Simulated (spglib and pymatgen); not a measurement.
Space group P4/nmm, origin choice 1 (No. 129); a = b = 4.7368 Å, c = 10.1501 Å, α = β = γ = 90.00°

| atom | site | symmetry | x | y | z |
|---|---|---|---|---|---|
| La | 2c | 4mm | 0.5000 | 0.0000 | 0.2334 |
| Bi | 2c | 4mm | 0.0000 | 0.5000 | 0.1862 |
| Bi | 2b | -4m2 | 0.5000 | 0.5000 | 0.5000 |
| Au | 2a | -4m2 | 0.0000 | 0.0000 | 0.0000 |

The cell is strained by +2 % along [010]; perpendicular directions and fractional coordinates are kept.

**Question.** Which space group has the crystal after this change?

**Answer.** Orthorhombic, point group mmm (order 8, from 16), Pearson symbol oP8. Sites in one of the equivalent settings:

Space group Pmmn, origin choice 1 (No. 59); a = 4.737 Å, b = 4.832 Å, c = 10.150 Å, α = 90.00°, β = 90.00°, γ = 90.00°

| atom | site | symmetry | x | y | z |
|---|---|---|---|---|---|
| La | 2b | mm2 | 0.5000 | 0.0000 | 0.2334 |
| Bi | 2b | mm2 | 0.0000 | 0.5000 | 0.1862 |
| Bi | 2a | mm2 | 0.5000 | 0.5000 | 0.5000 |
| Au | 2a | mm2 | 0.0000 | 0.0000 | 0.0000 |

The structure is the DFT-relaxed one (GGA, GGA+U or r2SCAN) of Materials Project entry mp-1078401. Analysis: spglib and pymatgen, 0.01 Å.
